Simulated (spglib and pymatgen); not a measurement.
```
CaLaGaO4
1.0
   11.90555     0.00000     0.00000
    0.00000     6.89319     0.00000
    0.00000     0.00000     5.39248
Ca La Ga O
4 4 4 16
Direct
  0.00000   0.00000   0.00000
  0.50000   0.00000   0.50000
  0.50000   0.50000   0.50000
  0.00000   0.50000   0.00000
  0.22058   0.75000   0.50711
  0.77942   0.25000   0.49289
  0.27942   0.25000   0.00711
  0.72058   0.75000   0.99289
  0.90999   0.75000   0.43313
  0.09001   0.25000   0.56687
  0.59001   0.25000   0.93313
  0.40999   0.75000   0.06687
  0.83738   0.95916   0.27065
  0.16262   0.04084   0.72935
  0.66262   0.04084   0.77065
  0.33738   0.95916   0.22935
  0.33738   0.54084   0.22935
  0.66262   0.45916   0.77065
  0.16262   0.45916   0.72935
  0.83738   0.54084   0.27065
  0.94944   0.25000   0.72324
  0.05056   0.75000   0.27676
  0.55056   0.75000   0.22324
  0.44944   0.25000   0.77676
  0.40801   0.75000   0.72538
  0.59199   0.25000   0.27462
  0.09199   0.25000   0.22538
  0.90801   0.75000   0.77462
```

### Question
Determine the space group and list the independent atoms.

### Answer
Orthorhombic, point group mmm, Pearson symbol oP28; the primitive cell holds 28 atoms. Sites, in one of the equivalent choices of origin:

Space group Pnma (No. 62); a = 11.9055 Å, b = 6.8932 Å, c = 5.3925 Å, α = β = γ = 90.00°

```tsv
atom	site	symmetry	x	y	z
Ca	4a	-1	0.0000	0.0000	0.0000
La	4c	.m.	0.2794	0.2500	0.0071
Ga	4c	.m.	0.0900	0.2500	0.5669
O	8d	1	0.1626	0.0408	0.7294
O	4c	.m.	0.0506	0.7500	0.2768
O	4c	.m.	0.0920	0.2500	0.2254
```

Coordinates from mp-559969 of the Materials Project (computed, not measured). (spglib and pymatgen; tolerance 0.01 Å.)
